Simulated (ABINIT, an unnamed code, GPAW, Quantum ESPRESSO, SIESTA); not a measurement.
# Mo₂N (P1, 3 atoms in the cell) computed with different codes at matched settings

Self-consistent single point.

```
CELL_PARAMETERS angstrom
      1.44078     0.83183     5.00210
     -1.44078     0.83183     5.00210
      0.00000    -1.66367     5.00210
ATOMIC_POSITIONS crystal
  Mo 0.21572 0.24525 0.26596
  Mo 0.78565 0.74034 0.75032
  N  0.99863 0.01441 0.98372
```

Shared settings, as the unnamed code writes them: kpoints.mp_grid.grid = 5 5 5; scf.occupations.method = fermi_dirac; scf.occupations.width = 0.05 eV. Potentials and cutoffs stand in the table.

```json
[
 {"code": "unnamed code", "model": "PBEsol, PAW files made with PBE", "pressure (GPa)": "-6.33", "largest force (eV/Å)": "0.909", "cutoff": "420 eV"},
 {"code": "GPAW", "model": "PBEsol, GPAW PAW datasets PBEsol (made by gpaw-setup)", "pressure (GPa)": "–", "largest force (eV/Å)": "0.923", "cutoff": "900 eV"},
 {"code": "ABINIT", "model": "PBEsol, norm-conserving pseudopotentials (PseudoDojo nc-sr-04 PBEsol standard)", "pressure (GPa)": "-5.74", "largest force (eV/Å)": "0.888", "cutoff": "42 Ha"},
 {"code": "Quantum ESPRESSO", "model": "PBEsol, GBRV 1.5 ultrasoft (PBESOL) pseudopotentials", "pressure (GPa)": "-6.71", "largest force (eV/Å)": "0.909", "cutoff": "40 Ry"},
 {"code": "SIESTA", "model": "GGA PBEsol, numerical atomic orbitals DZP, PseudoDojo PBEsol standard norm-conserving potentials (rewritten from UPF to PSML)", "pressure (GPa)": "-3.16", "largest force (eV/Å)": "0.748", "cutoff": "grid 400 Ry"}
]
```

Size of the force on each atom (eV/Å): Sizes of forces hide their directions.

| code | Mo1 | Mo2 | N3 |
|---|---|---|---|
| unnamed code | 0.588 | 0.909 | 0.630 |
| GPAW | 0.603 | 0.923 | 0.626 |
| ABINIT | 0.573 | 0.888 | 0.641 |
| Quantum ESPRESSO | 0.588 | 0.909 | 0.627 |
| SIESTA | 0.503 | 0.748 | 0.679 |

A dash marks a value that a program does not give, or that is left out as unsure.

On the unnamed code's run: spin polarisation is off; with an odd number of electrons in the cell that forces a metal, and a magnetic state may lie lower.

The spread over the programs that give each value: pressure within 3.55 GPa; largest force within 0.175 eV/Å.

SIESTA uses small atom-centred bases, whose incompleteness enters pressures, forces and empty levels differently from a plane-wave cutoff. The unnamed code's pressure is given at a fixed set of plane waves, as the other plane-wave codes print theirs; with its correction for the finite basis it is -6.17 GPa. The pressure of GPAW is left out: its cutoff lies under the one at which its stress was checked. In the pressure, SIESTA (by 3.17) lies more than 1 GPa from the median of the plane-wave programs. In the force vectors, SIESTA (by 0.236) lies more than 0.08 eV/Å from the median of the plane-wave programs.

On the base mesh (7 7 7) the same programs gave: the unnamed code pressure -6.71 GPa; Quantum ESPRESSO pressure -7.09 GPa; ABINIT pressure -6.12 GPa; SIESTA pressure -3.52 GPa.

The values differ from the base mesh's, so the mesh still matters here: the table compares the programs at equal settings.

The starting cell comes from a database of computed structures (which also holds hypothetical and non-ambient phases and stackings), without a prior relaxation at this level. Its atoms were displaced at random from the sites of space group no. 166.

Keys are those of the unnamed code.
